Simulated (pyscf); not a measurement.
`[Br][SnH3]` + `[SnH4]` → `[SnH3][SnH3]` + `[BrH]`, a four-centre exchange (singlet surface; Br–Sn, H–Sn broken, Sn–Sn, Br–H formed). Structures and frequencies: ωB97X-D3(BJ)/def2-SVP in PySCF. Energies in kcal/mol from the separated reactants.

AM1 to PM7: differences of heats of formation from MOPAC, which are fitted to 298 K values and so differ in kind from electronic energies by zero-point and thermal terms. 

Question: In single points AM1 puts the saddle at 7.4 kcal/mol and the reaction energy at -16.0 kcal/mol. Should these be trusted to within a few kcal/mol? Compare with ωB97M-D3(BJ)/def2-TZVP.

Answer: ωB97M-D3(BJ)/def2-TZVP gives ΔE‡ = 46.9 kcal/mol and ΔE = +10.3 kcal/mol. AM1 lies 39.5 kcal/mol under it in the barrier and 26.3 kcal/mol under it in the reaction energy, so on this step it does not hold to within 3.0 kcal/mol. ωB97M-D3(BJ)/def2-TZVP has limits of its own. At the saddle there is also a short H–Sn contact that neither side keeps. One saddle was located; it need not be the lowest between these sides. In the def2 sets elements up to Kr have no core potential. In the def2 sets elements past Kr carry core potentials, without spin-orbit coupling.
